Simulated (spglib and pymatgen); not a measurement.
Simulated powder pattern, Fe Kα, λ = 1.93735 Å (kinematic, ideal powder, no thermal factors, no anomalous dispersion; the 14 strongest lines at most, above 1 %, up to 2θ = 90°):

| 2θ (°) | I/Imax (%) |
|---|---|
| 13.24 | 82 |
| 23.58 | 35 |
| 30.77 | 77 |
| 30.83 | 83 |
| 31.69 | 92 |
| 32.81 | 24 |
| 34.46 | 49 |
| 35.73 | 100 |
| 36.55 | 48 |
| 36.64 | 53 |
| 37.64 | 32 |
| 55.64 | 31 |
| 59.34 | 38 |
| 77.69 | 21 |

Question: To which candidate does the pattern belong?
(A) Er5(MoO6)2, C2/m (No. 12), a = 12.2691 Å, b = 5.9541 Å, c = 7.2936 Å, α = γ = 90.00°, β = 107.36°
(B) Cs(TeO3)2, R-3m, hexagonal axes (No. 166), a = b = 7.3021 Å, c = 18.3459 Å, α = β = 90.00°, γ = 120.00°
(C) Cs(MoO3)3, C2/m (No. 12), a = 16.8473 Å, b = 7.8281 Å, c = 6.5552 Å, α = γ = 90.00°, β = 93.94°
(D) Cs2MoO4, Pnma (No. 62), a = 8.5367 Å, b = 6.5383 Å, c = 11.6064 Å, α = β = γ = 90.00°

Answer: C, Cs(MoO3)3, C2/m (No. 12), a = 16.8473 Å, b = 7.8281 Å, c = 6.5552 Å, α = γ = 90.00°, β = 93.94°

Other candidates: Cs2MoO4, DFT-relaxed, Materials Project mp-1194312; Er5(MoO6)2, DFT-relaxed, Materials Project mp-1105166; Cs(TeO3)2, DFT-relaxed, Materials Project mp-561786.

The structure is the DFT-relaxed one (GGA, GGA+U or r2SCAN) of Materials Project entry mp-17022. Worked out with spglib and pymatgen to 0.01 Å.
